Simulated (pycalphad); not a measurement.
**Al-Mg-Li at 750 K**

CALPHAD calculation (pycalphad, COST 507 light-alloy database (1999)), 1 atm. The data set is of 1999 and partly superseded. Phase fractions are per mole of atoms.

Task: What is the equilibrium state of Al-11.38Mg-0.8211Li (at.%)?

Result: fcc 1.000 (11.4 Mg, 0.82 Li at.%).

Task: What is the equilibrium state of Al-8.895Mg-11.38Li (at.%)?

Result: fcc 0.865 (7.5 Mg, 9.7 Li at.%); liquid 0.099 (24.0 Mg, 13.2 Li at.%); ALLI 0.036 (0.31 Mg, 46.6 Li at.%).

Task: What is the equilibrium state of Al-3.926Mg-6.411Li (at.%)?

Result: fcc 1.000 (3.9 Mg, 6.4 Li at.%).

Task: What is the equilibrium state of Al-11.38Mg-5.168Li (at.%)?

Result: fcc 0.945 (10.4 Mg, 5.1 Li at.%); liquid 0.055 (28.9 Mg, 6.4 Li at.%).

Database names, with the compositions (at.%) that they take in these runs: ALLI: Al 53 Li 46.
